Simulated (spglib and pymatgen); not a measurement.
```cif
data_H4N34Ti40
_chemical_formula_sum 'Ti40 H4 N34'
_space_group_name_H-M_alt 'C2/m'
_space_group_IT_number 12
_space_group_name_Hall '-C 2y'
_cell_length_a 15.59207
_cell_length_b 2.99222
_cell_length_c 16.88929
_cell_angle_alpha 90.000
_cell_angle_beta 105.770
_cell_angle_gamma 90.000
loop_
_atom_site_label
_atom_site_type_symbol
_atom_site_symmetry_multiplicity
_atom_site_Wyckoff_symbol
_atom_site_fract_x
_atom_site_fract_y
_atom_site_fract_z
_atom_site_occupancy
Ti1 Ti 4 i 0.30040 0.00000 0.07660 1
Ti2 Ti 4 i 0.10440 0.00000 0.02640 1
Ti3 Ti 4 i 0.00040 0.50000 0.12850 1
Ti4 Ti 4 i 0.10020 0.00000 0.77810 1
Ti5 Ti 4 i 0.29670 0.00000 0.32420 1
Ti6 Ti 4 i 0.00340 0.50000 0.37670 1
Ti7 Ti 4 i 0.09930 0.00000 0.52430 1
Ti8 Ti 4 i 0.29920 0.00000 0.57350 1
Ti9 Ti 4 i 0.09980 0.00000 0.27330 1
Ti10 Ti 4 i 0.19980 0.50000 0.17490 1
H1 H 4 i 0.10030 0.00000 0.64990 1
N1 N 4 i 0.09980 0.00000 0.40040 1
N2 N 4 i 0.30000 0.00000 0.69940 1
N3 N 4 i 0.30030 0.00000 0.20100 1
N4 N 4 i 0.09930 0.00000 0.90050 1
N5 N 4 i 0.09940 0.00000 0.14890 1
N6 N 4 i 0.00010 0.50000 0.25060 1
N7 N 4 i 0.30000 0.00000 0.44980 1
N8 N 2 d 0.00000 0.50000 0.50000 1
N9 N 4 i 0.19920 0.50000 0.04940 1
```

Q: How many optical modes are there at Γ, of which symmetry, and which show in IR and Raman spectra?

A: Point group 2/m, 39 atoms in the primitive cell, 117 modes. Γ = 38Ag + 19Bg + 20Au + 40Bu. Acoustic: Au + 2Bu. IR active: 19Au + 38Bu. Raman active: 38Ag + 19Bg. Silent: none. (Labels as in phonopy's character tables, standard setting.)

Q: State what symmetry allows for the dielectric, piezoelectric and elastic tensors.

A: 
| Item | Result |
|---|---|
| Point group | 2/m |
| Centre of inversion | yes |
| Chiral (Sohncke) group | no |
| Spontaneous polarisation | forbidden |
| Dielectric tensor | 4 independent; non-zero ε11, ε22, ε33, ε13 |
| Piezoelectric tensor | all zero |
| Elastic tensor | 13 independent; non-zero C11, C12, C13, C15, C22, C23, C25, C33, C35, C44, C46, C55, C66 |

(Cartesian frame: b along y, a along x; Voigt indices.)

The structure is the DFT-relaxed one (GGA, GGA+U or r2SCAN) of Materials Project entry mp-675452. Worked out with spglib and pymatgen to 0.01 Å.
